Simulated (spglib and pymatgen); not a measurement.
EuIn$_{2}$(GeIr)$_{4}$ structure problem

A powder of EuIn₂(GeIr)₄ is tetragonal.

Simulated powder pattern, Cu Kα, λ = 1.54184 Å (kinematic, ideal powder, no thermal factors, no anomalous dispersion; the 18 strongest lines at most, above 1 %, up to 2θ = 90°):

```tsv
2θ (°)	I/Imax (%)
16.14	64
17.89	19
20.12	26
27.04	47
30.24	70
32.61	48
33.01	37
36.23	36
39.89	99
40.68	48
41.78	43
42.11	100
44.96	35
48.75	28
55.59	23
62.89	22
63.13	24
82.43	19
```

Q: Index the lines and give the lattice centring and cell parameters.

A: Centring I, a = 7.014 Å, b = 7.014 Å, c = 8.828 Å, α = 90.00°, β = 90.00°, γ = 90.00°. Lines: 16.14° (101), 17.89° (110), 20.12° (002), 27.04° (112), 30.24° (211), 32.61° (202), 33.01° (103), 36.23° (220), 39.89° (301), 40.68° (310), 41.78° (222), 42.11° (213), 44.96° (114), 48.75° (204), 55.59° (330), 62.89° (422), 63.13° (413), 82.43° (217). The structure behind the pattern has space group I-42m (No. 121); the lines alone need not fix it.

Structure: Materials Project mp-1095411, relaxed with DFT. Worked out with spglib and pymatgen to 0.01 Å.
